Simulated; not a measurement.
# Li4VO4F (Cc): the host for defect calculations, part 3 of 3

Aim: the runs on the perfect crystal Li4VO4F (Cc) that a defect calculation needs first.

Plane-wave PAW DFT, PBEsol; single point of the host's primitive cell on a dense mesh; PAW set soft_1 (the session's first sound run).

So far: The starting structure; Primitive cell on a dense mesh; Self-consistent run; Defect free supercell relaxed from its symmetric sites.

## 5. Defect free supercell relaxed from displaced atoms

This step: plane-wave PAW DFT, PBEsol; relaxation of the defect-free supercell from random displacements, a test of the host's stability; PAW set soft_1.

pristine.rattled/input.yaml reads:

```yaml
crystal:
  lattice:
    - [-0.0738356849, 8.4593796284, 8.7933218294]
    - [5.8611053204, 0.0, 8.8163750336]
    - [5.9349410053, 8.4593796284, 0.0230532042]
  atoms:
    - { symbol: Li, position: [0.0293629617, 0.3924045729, 0.3500078192] }
    - { symbol: Li, position: [0.0293629617, 0.3924045729, 0.8500078192] }
    - { symbol: Li, position: [0.5293629617, 0.8924045729, 0.3500078192] }
    - { symbol: Li, position: [0.5293629617, 0.8924045729, 0.8500078192] }
    - { symbol: Li, position: [0.2495729081, 0.4971643332, 0.0713282752] }
    - { symbol: Li, position: [0.2495729081, 0.4971643332, 0.5713282752] }
    - { symbol: Li, position: [0.7495729081, -0.0028356668, 0.0713282752] }
    - { symbol: Li, position: [0.7495729081, -0.0028356668, 0.5713282752] }
    - { symbol: Li, position: [0.2558800958, 0.7860997194, 0.0532318688] }
    - { symbol: Li, position: [0.2558800958, 0.7860997194, 0.5532318688] }
    - { symbol: Li, position: [0.7558800958, 0.2860997194, 0.0532318688] }
    - { symbol: Li, position: [0.7558800958, 0.2860997194, 0.5532318688] }
    - { symbol: Li, position: [0.1967681312, 0.345211684, 0.4941199042] }
    - { symbol: Li, position: [0.1967681312, 0.345211684, 0.9941199042] }
    - { symbol: Li, position: [0.6967681312, 0.845211684, 0.4941199042] }
    - { symbol: Li, position: [0.6967681312, 0.845211684, 0.9941199042] }
    - { symbol: Li, position: [0.3999921808, 0.5217753538, 0.2206370383] }
    - { symbol: Li, position: [0.3999921808, 0.5217753538, 0.7206370383] }
    - { symbol: Li, position: [0.8999921808, 0.0217753538, 0.2206370383] }
    - { symbol: Li, position: [0.8999921808, 0.0217753538, 0.7206370383] }
    - { symbol: Li, position: [0.0442852239, 0.9909628891, 0.3522113463] }
    - { symbol: Li, position: [0.0442852239, 0.9909628891, 0.8522113463] }
    - { symbol: Li, position: [0.5442852239, 0.4909628891, 0.3522113463] }
    - { symbol: Li, position: [0.5442852239, 0.4909628891, 0.8522113463] }
    - { symbol: Li, position: [0.1786717248, 0.0680655165, 0.0004270919] }
    - { symbol: Li, position: [0.1786717248, 0.0680655165, 0.5004270919] }
    - { symbol: Li, position: [0.6786717248, 0.5680655165, 0.0004270919] }
    - { symbol: Li, position: [0.6786717248, 0.5680655165, 0.5004270919] }
    - { symbol: Li, position: [0.3977886537, 0.1374594594, 0.2057147761] }
    - { symbol: Li, position: [0.3977886537, 0.1374594594, 0.7057147761] }
    - { symbol: Li, position: [0.8977886537, 0.6374594594, 0.2057147761] }
    - { symbol: Li, position: [0.8977886537, 0.6374594594, 0.7057147761] }
    - { symbol: V, position: [0.382021637, 0.8466195903, 0.2047059689] }
    - { symbol: V, position: [0.382021637, 0.8466195903, 0.7047059689] }
    - { symbol: V, position: [0.882021637, 0.3466195903, 0.2047059689] }
    - { symbol: V, position: [0.882021637, 0.3466195903, 0.7047059689] }
    - { symbol: V, position: [0.0452940311, 0.6833471962, 0.367978363] }
    - { symbol: V, position: [0.0452940311, 0.6833471962, 0.867978363] }
    - { symbol: V, position: [0.5452940311, 0.1833471962, 0.367978363] }
    - { symbol: V, position: [0.5452940311, 0.1833471962, 0.867978363] }
    - { symbol: O, position: [0.3671518827, 0.2655153887, 0.0363875573] }
    - { symbol: O, position: [0.3671518827, 0.2655153887, 0.5363875573] }
    - { symbol: O, position: [0.8671518827, 0.7655153887, 0.0363875573] }
    - { symbol: O, position: [0.8671518827, 0.7655153887, 0.5363875573] }
    - { symbol: O, position: [0.069359229, 0.8333683932, 0.257027788] }
    - { symbol: O, position: [0.069359229, 0.8333683932, 0.757027788] }
    - { symbol: O, position: [0.569359229, 0.3333683932, 0.257027788] }
    - { symbol: O, position: [0.569359229, 0.3333683932, 0.757027788] }
    - { symbol: O, position: [0.341040367, 0.9057235499, 0.0543393127] }
    - { symbol: O, position: [0.341040367, 0.9057235499, 0.5543393127] }
    - { symbol: O, position: [0.841040367, 0.4057235499, 0.0543393127] }
    - { symbol: O, position: [0.841040367, 0.4057235499, 0.5543393127] }
    - { symbol: O, position: [0.045837815, 0.5821276279, 0.2675259107] }
    - { symbol: O, position: [0.045837815, 0.5821276279, 0.7675259107] }
    - { symbol: O, position: [0.545837815, 0.0821276279, 0.2675259107] }
    - { symbol: O, position: [0.545837815, 0.0821276279, 0.7675259107] }
    - { symbol: O, position: [0.492972212, 0.9097554102, 0.180640771] }
    - { symbol: O, position: [0.492972212, 0.9097554102, 0.680640771] }
    - { symbol: O, position: [0.992972212, 0.4097554102, 0.180640771] }
    - { symbol: O, position: [0.992972212, 0.4097554102, 0.680640771] }
    - { symbol: O, position: [0.1956606873, 0.5511032296, 0.408959633] }
    - { symbol: O, position: [0.1956606873, 0.5511032296, 0.908959633] }
    - { symbol: O, position: [0.6956606873, 0.0511032296, 0.408959633] }
    - { symbol: O, position: [0.6956606873, 0.0511032296, 0.908959633] }
    - { symbol: O, position: [0.2136124427, 0.9190548288, 0.3828481173] }
    - { symbol: O, position: [0.2136124427, 0.9190548288, 0.8828481173] }
    - { symbol: O, position: [0.7136124427, 0.4190548288, 0.3828481173] }
    - { symbol: O, position: [0.7136124427, 0.4190548288, 0.8828481173] }
    - { symbol: O, position: [0.4824740893, 0.6454913536, 0.204162185] }
    - { symbol: O, position: [0.4824740893, 0.6454913536, 0.704162185] }
    - { symbol: O, position: [0.9824740893, 0.1454913536, 0.204162185] }
    - { symbol: O, position: [0.9824740893, 0.1454913536, 0.704162185] }
    - { symbol: F, position: [0.367152941, 0.566629874, 0.0500437142] }
    - { symbol: F, position: [0.367152941, 0.566629874, 0.5500437142] }
    - { symbol: F, position: [0.867152941, 0.066629874, 0.0500437142] }
    - { symbol: F, position: [0.867152941, 0.066629874, 0.5500437142] }
    - { symbol: F, position: [0.1999562858, 0.2338265292, 0.382847059] }
    - { symbol: F, position: [0.1999562858, 0.2338265292, 0.882847059] }
    - { symbol: F, position: [0.6999562858, 0.7338265292, 0.382847059] }
    - { symbol: F, position: [0.6999562858, 0.7338265292, 0.882847059] }
basis:
  ecutwfc: 420
  xc_grid: 2
hamiltonian:
  xc: pbesol
  pseudopotentials: { kind: paw, paw: { folder: soft_1 }, xc_functional: pbe }
kpoints:
  mp_grid: { grid: [1, 1, 1], shift: [0.25, 0.25, 0.25] }
scf:
  occupations: { method: fermi_dirac, width: 0.01 }
  max_iter: 80
output:
  forces: true
relax:
  f_tol: 0.01
  max_steps: 120
  random_displacement: { amplitude: 0.08, seed: 9351 }
checkpoint:
  write: "../pristine.rattled.run"
  compress: false
  write_wavefunctions: false
  write_every: 100000
```

The run is started by

```
dft run input.yaml --threads 4 --pin off --max-ram 7536MiB --backend cpu --events-out ev --progress --plain --runs-dir out
```

Numbers of over 12 decimals in the logs are rounded to 6 here.

The log of the run:

```text
[...]
Crystal: 80 atoms, lattice volume = 882.982 Å³
Basis set: ecut = 420 eV, 17297 PW (Γ), exchange–correlation on 180×144×144 points (8 copies of the dense FFT grid, shifted against one another)
Bands: 304, of which v1, the nominal top of the filled ones, is band 224 counted from 1 (223 counted from 0)
Symmetry: 1 space group operations
k-points: 1
[...]
SCF iter   1: F=—  HF=-54077.639173 eV  |F-HF|=—  |Δ(HF+E_count)|=         —  Δρ=3.80e-1  dr2=1.97e3  ethr=3.10e-3  ⟨swp⟩=5.0  Hψ=1002  notcnv=0  defer=39
[...]
SCF iter  14: F=-54019.946172 eV  HF=-54019.946172 eV  |F-HF|=9.78e-8  |Δ(HF+E_count)|=   9.86e-7  Δρ=5.14e-6  dr2=2.86e-7  ethr=5.58e-10  ⟨swp⟩=3.0  Hψ=751  notcnv=0
SCF 1 converged in 14 iterations: F = -54019.946172 eV  dr2 = 2.86e-7
[...]
relax step   1: F+E_penalty+E_count = -54019.94617171 eV  Δ(F+E_penalty+E_count) = +0.000e0 eV  max|allowed force component| = 5.661e0 eV/Å  Δτ_max = 0.0000 Å  (14 SCF iters, dr2 threshold 2.50e-6 eV, accepted)
[... the SCF cycles and remarks between the steps are left out from here to the last step ...]
relax step   2: F+E_penalty+E_count = -54022.12509522 eV  Δ(F+E_penalty+E_count) = -2.179e0 eV  max|allowed force component| = 2.534e0 eV/Å  Δτ_max = 0.0625 Å  (8 SCF iters, dr2 threshold 1.00e-4 eV, accepted)
relax step   3: F+E_penalty+E_count = -54023.09263969 eV  Δ(F+E_penalty+E_count) = -9.675e-1 eV  max|allowed force component| = 1.452e-1 eV/Å  Δτ_max = 0.0831 Å  (8 SCF iters, dr2 threshold 1.00e-4 eV, accepted)
relax step   4: F+E_penalty+E_count = -54023.10658252 eV  Δ(F+E_penalty+E_count) = -1.394e-2 eV  max|allowed force component| = 1.770e-2 eV/Å  Δτ_max = 0.0283 Å  (8 SCF iters, dr2 threshold 1.32e-6 eV, accepted)
SCF iter   1: F=—  HF=-54023.107345 eV  |F-HF|=—  |Δ(HF+E_count)|=         —  Δρ=4.17e-4  dr2=8.72e-4  ethr=2.89e-6  ⟨swp⟩=2.0  Hψ=518  notcnv=0  defer=64
[...]
SCF iter   8: F=-54023.107024 eV  HF=-54023.107024 eV  |F-HF|=8.51e-9  |Δ(HF+E_count)|=   7.60e-9  Δρ=1.81e-6  dr2=3.24e-8  ethr=2.23e-11  ⟨swp⟩=3.0  Hψ=751  notcnv=0
SCF 5 converged in 8 iterations: F = -54023.107024 eV  dr2 = 3.24e-8
relax step   5: F+E_penalty+E_count = -54023.10702384 eV  Δ(F+E_penalty+E_count) = -4.413e-4 eV  max|allowed force component| = 6.389e-3 eV/Å  Δτ_max = 0.0064 Å  (8 SCF iters, accepted)
SCF converged after 8 iterations
Free energy (F): -54023.107024 eV
[...]
Internal energy: -54023.107024 eV  (E = F + TS)
E sigma→0 (E₀):  -54023.107024 eV
Fermi energy:    4.126741 eV
[...]
--- Forces (eV/Å), atoms counted from 1 ---
  atom   1  Li     0.00038472    -0.00128888     0.00001469
  atom   2  Li    -0.00028036    -0.00097797     0.00009029
  atom   3  Li    -0.00012422    -0.00045614    -0.00062382
  atom   4  Li     0.00029144    -0.00076756     0.00002593
  atom   5  Li     0.00043259     0.00080207    -0.00178271
  atom   6  Li     0.00020336     0.00029863    -0.00114619
  atom   7  Li     0.00013335     0.00068474    -0.00071825
  atom   8  Li     0.00043248     0.00039968    -0.00139499
  atom   9  Li    -0.00013798    -0.00018884     0.00111942
  atom  10  Li     0.00061896    -0.00015784     0.00094821
  atom  11  Li     0.00015497     0.00066306     0.00016154
  atom  12  Li     0.00084426    -0.00087653     0.00105058
  atom  13  Li     0.00128111    -0.00062408     0.00138556
  atom  14  Li     0.00148325     0.00009078     0.00083541
  atom  15  Li     0.00175723     0.00014154     0.00098820
  atom  16  Li     0.00061947     0.00040334     0.00091104
  atom  17  Li     0.00017813    -0.00017656    -0.00003602
  atom  18  Li    -0.00056070     0.00018455    -0.00066037
  atom  19  Li     0.00035465     0.00017570     0.00014427
  atom  20  Li    -0.00039912     0.00095149    -0.00015411
  atom  21  Li     0.00090744    -0.00010314    -0.00030422
  atom  22  Li     0.00096332     0.00032462    -0.00065949
  atom  23  Li     0.00017244     0.00031849    -0.00053277
  atom  24  Li     0.00003107    -0.00042160    -0.00060944
  atom  25  Li     0.00066823    -0.00071280     0.00002275
  atom  26  Li     0.00018233    -0.00060934     0.00006479
  atom  27  Li    -0.00064447    -0.00028733     0.00002485
  atom  28  Li     0.00055377    -0.00019927    -0.00031759
  atom  29  Li    -0.00004491    -0.00062392    -0.00043737
  atom  30  Li     0.00010958    -0.00054062    -0.00164775
  atom  31  Li     0.00036449    -0.00012490    -0.00036773
  atom  32  Li     0.00001445    -0.00061226    -0.00058983
  atom  33  V      0.00043477    -0.00230849    -0.00154482
  atom  34  V      0.00018994    -0.00239052     0.00160005
  atom  35  V     -0.00099603    -0.00254432     0.00169630
  atom  36  V     -0.00005861    -0.00176756    -0.00056546
  atom  37  V     -0.00197304     0.00530045     0.00505322
  atom  38  V     -0.00080541     0.00603062     0.00462544
  atom  39  V      0.00036741     0.00638942     0.00428187
  atom  40  V     -0.00036170     0.00415892     0.00533453
[...]
atom  69  O      0.00034478    -0.00084222    -0.00171787
  atom  70  O     -0.00156137     0.00053269    -0.00164648
  atom  71  O      0.00005432    -0.00050614    -0.00075163
  atom  72  O     -0.00153688    -0.00001423    -0.00037277
  atom  73  F      0.00049816    -0.00007185    -0.00034286
  atom  74  F     -0.00047939    -0.00055236     0.00005789
  atom  75  F     -0.00056960    -0.00062150    -0.00014113
  atom  76  F     -0.00059030    -0.00074168     0.00016568
  atom  77  F     -0.00057031     0.00126671     0.00038464
  atom  78  F      0.00012230     0.00109275    -0.00014605
  atom  79  F     -0.00058038     0.00033655     0.00031743
  atom  80  F      0.00009009     0.00042948    -0.00006488
  max |Σ_I F_I| component: 3.83e-5 eV/Å
--- Relaxed structure (5 steps of the walk, 5 accepted, 0 SCFs on fresh bases) ---
  F+E_penalty+E_count = -54023.10702384 eV   max|allowed force component| = 6.389e-3 eV/Å
  atoms:
    - { symbol: Li, position: [0.029117, 0.392264, 0.350619] }
    - { symbol: Li, position: [0.029090, 0.392289, 0.850658] }
    - { symbol: Li, position: [0.529060, 0.892337, 0.350628] }
    - { symbol: Li, position: [0.529147, 0.892232, 0.850561] }
    - { symbol: Li, position: [0.249253, 0.497167, 0.071931] }
    - { symbol: Li, position: [0.249266, 0.497149, 0.571947] }
    - { symbol: Li, position: [0.749211, -0.002838, 0.071975] }
    - { symbol: Li, position: [0.749249, -0.002847, 0.571916] }
    - { symbol: Li, position: [0.255440, 0.786070, 0.053896] }
    - { symbol: Li, position: [0.255457, 0.786071, 0.553854] }
    - { symbol: Li, position: [0.755448, 0.286115, 0.053841] }
    - { symbol: Li, position: [0.755492, 0.286038, 0.553934] }
    - { symbol: Li, position: [0.196475, 0.345080, 0.494844] }
    - { symbol: Li, position: [0.196469, 0.345126, 0.994763] }
    - { symbol: Li, position: [0.696490, 0.845083, 0.494747] }
    - { symbol: Li, position: [0.696433, 0.845174, 0.994796] }
    - { symbol: Li, position: [0.399649, 0.521775, 0.221279] }
    - { symbol: Li, position: [0.399646, 0.521801, 0.721280] }
    - { symbol: Li, position: [0.899671, 0.021717, 0.221234] }
    - { symbol: Li, position: [0.899580, 0.021820, 0.721322] }
    - { symbol: Li, position: [0.043923, 0.990883, 0.352868] }
    - { symbol: Li, position: [0.043916, 0.990952, 0.852840] }
    - { symbol: Li, position: [0.543954, 0.490908, 0.352869] }
    - { symbol: Li, position: [0.543920, 0.490973, 0.852855] }
    - { symbol: Li, position: [0.178434, 0.067971, 0.001042] }
    - { symbol: Li, position: [0.178291, 0.068034, 0.501142] }
    - { symbol: Li, position: [0.678367, 0.568062, 0.001139] }
    - { symbol: Li, position: [0.678380, 0.567998, 0.501050] }
    - { symbol: Li, position: [0.397408, 0.137417, 0.206463] }
    - { symbol: Li, position: [0.397516, 0.137398, 0.706404] }
    - { symbol: Li, position: [0.897481, 0.637341, 0.206412] }
    - { symbol: Li, position: [0.897500, 0.637404, 0.706447] }
    - { symbol: V, position: [0.381694, 0.846584, 0.205352] }
    - { symbol: V, position: [0.381678, 0.846582, 0.705333] }
    - { symbol: V, position: [0.881732, 0.346490, 0.205374] }
    - { symbol: V, position: [0.881662, 0.346655, 0.705369] }
    - { symbol: V, position: [0.044910, 0.683289, 0.368731] }
    - { symbol: V, position: [0.044929, 0.683333, 0.868691] }
    - { symbol: V, position: [0.544909, 0.183326, 0.368695] }
    - { symbol: V, position: [0.544900, 0.183312, 0.868718] }
    - { symbol: O, position: [0.366743, 0.265376, 0.037114] }
    - { symbol: O, position: [0.366780, 0.265417, 0.537127] }
    - { symbol: O, position: [0.866778, 0.765364, 0.037099] }
    - { symbol: O, position: [0.866758, 0.765384, 0.537133] }
    - { symbol: O, position: [0.068944, 0.833296, 0.257677] }
    - { symbol: O, position: [0.068928, 0.833363, 0.757640] }
    - { symbol: O, position: [0.568940, 0.333334, 0.257644] }
    - { symbol: O, position: [0.568929, 0.333334, 0.757689] }
    - { symbol: O, position: [0.340753, 0.905624, 0.054951] }
    - { symbol: O, position: [0.340667, 0.905718, 0.554978] }
    - { symbol: O, position: [0.840716, 0.405656, 0.055019] }
    - { symbol: O, position: [0.840696, 0.405747, 0.554989] }
    - { symbol: O, position: [0.045553, 0.581987, 0.268263] }
    - { symbol: O, position: [0.045611, 0.581971, 0.768249] }
    - { symbol: O, position: [0.545484, 0.082068, 0.268257] }
    - { symbol: O, position: [0.545578, 0.081978, 0.768246] }
    - { symbol: O, position: [0.492659, 0.909724, 0.181236] }
    - { symbol: O, position: [0.492657, 0.909727, 0.681172] }
    - { symbol: O, position: [0.992703, 0.409637, 0.181239] }
    - { symbol: O, position: [0.992657, 0.409752, 0.681260] }
    - { symbol: O, position: [0.195292, 0.551248, 0.409690] }
    - { symbol: O, position: [0.195297, 0.551321, 0.909674] }
    - { symbol: O, position: [0.695303, 0.051224, 0.409630] }
    - { symbol: O, position: [0.695252, 0.051289, 0.909712] }
    - { symbol: O, position: [0.213222, 0.919096, 0.383456] }
    - { symbol: O, position: [0.213250, 0.919045, 0.883456] }
    - { symbol: O, position: [0.713306, 0.418947, 0.383498] }
    - { symbol: O, position: [0.713210, 0.419206, 0.883459] }
    - { symbol: O, position: [0.482163, 0.645461, 0.204832] }
    - { symbol: O, position: [0.482144, 0.645464, 0.704761] }
    - { symbol: O, position: [0.982203, 0.145369, 0.204762] }
    - { symbol: O, position: [0.982039, 0.145534, 0.704871] }
    - { symbol: F, position: [0.366825, 0.566577, 0.050735] }
    - { symbol: F, position: [0.366822, 0.566585, 0.550750] }
    - { symbol: F, position: [0.866784, 0.066599, 0.050740] }
    - { symbol: F, position: [0.866805, 0.066562, 0.550775] }
    - { symbol: F, position: [0.199558, 0.233781, 0.383584] }
    - { symbol: F, position: [0.199632, 0.233765, 0.883496] }
    - { symbol: F, position: [0.699591, 0.733771, 0.383498] }
    - { symbol: F, position: [0.699636, 0.733787, 0.883531] }
```

It took 2 min on 4 threads of Arm Neoverse N1, shared host; peak memory 1.8 GiB.

Step by step:

| step | energy less that of the first step (eV) | largest force component (eV/Å) |
| --- | --- | --- |
| 1 | 0.0000 | 5.6614 |
| 2 | -2.1789 | 2.5345 |
| 3 | -3.1465 | 0.1452 |
| 4 | -3.1604 | 0.0177 |
| 5 | -3.1609 | 0.0064 |

The relaxation ends 40 meV an atom lower than the displaced start, with a largest force component of 0.0064 eV/Å.

## 6. Summary of results

```json
{
 "supercell relaxed in its symmetry less the displaced and relaxed one": "0.000 eV",
 "energy an atom at one point at (¼, ¼, ¼) less that on the dense mesh": "0.000 eV"
}
```

In words: Step 5: The energy fell by 3.161 eV from the randomly displaced start; the atoms end within 0.005 Å of the sites as typed, once the mean shift is taken out. The displaced cell ends within 0.01 eV of the symmetric one relaxed in its symmetry, so no lower structure shows in this supercell. All at zero temperature.

[Logs are printed without paths, hosts, clocks, repeated set-up lines and the standing remarks that a program may print on its own settings, such as how far it seeks lower states.]

[Hosts, paths, dates, database ids (printed as entryN), source tags and the programs' standing remarks are cut or masked in the printed files.]

[Runs of the host that timed out are not shown.]

[For some hosts the program warned that the k-mesh of the response run may be too coarse for force constants and the static dielectric constant; such warnings are not always shown.]
